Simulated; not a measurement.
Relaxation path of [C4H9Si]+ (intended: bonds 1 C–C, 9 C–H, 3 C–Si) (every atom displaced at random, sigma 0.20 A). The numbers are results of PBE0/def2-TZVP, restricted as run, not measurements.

```xyz
14

C      2.2586    -0.7101    -0.0725
C      1.7121     0.6237     0.0893
Si    -0.3562     0.3483    -0.0557
C     -1.5322     1.6088     0.5768
C     -1.0976    -1.4826    -0.3633
H      2.2665    -1.6778    -0.3536
H      3.7443    -0.5218    -0.1539
H      1.7109     1.2347    -0.4125
H     -2.1067     2.1572    -0.5258
H     -1.6830     1.0764     1.6221
H     -0.8508     2.4783     0.8807
H     -0.8811    -1.9927     0.4674
H     -0.7534    -1.7713    -1.0351
H     -2.4314    -1.3713    -0.6639
```
Charge +1, spin multiplicity 1.

Energy above the end point at the optimiser's evaluations (trial steps that it rejected included):

(evaluation, kcal/mol): (1, 295.79); (3, 13.37); (5, 1.16); (7, 0.18); (9, 0.13); (11, 0.13); (13, 0.12); (15, 0.10); (16, 0.11); (18, 0.09); (20, 0.08); (22, 0.29); (24, 0.07); (26, 0.05); (28, 0.05); (30, 0.04); (32, 0.03); (34, 0.02); (36, 0.02); (38, 0.01); (40, 0.01); (42, 0.00); (43, 0.01); (45, 0.00); (47, 0.00); (49, 0.00); (51, 0.00); (53, 0.00); (55, 0.00); (57, 0.00)

Distances along the way (Å):

```csv
evaluation,C1–H7,C2–H8,C2–Si3
1,1.50,0.79,2.09
12,1.09,1.09,1.80
23,1.09,1.09,1.80
34,1.09,1.09,1.80
45,1.09,1.09,1.80
57,1.09,1.09,1.80
```

Outcome: the intended bonds are there; minimum (C1).
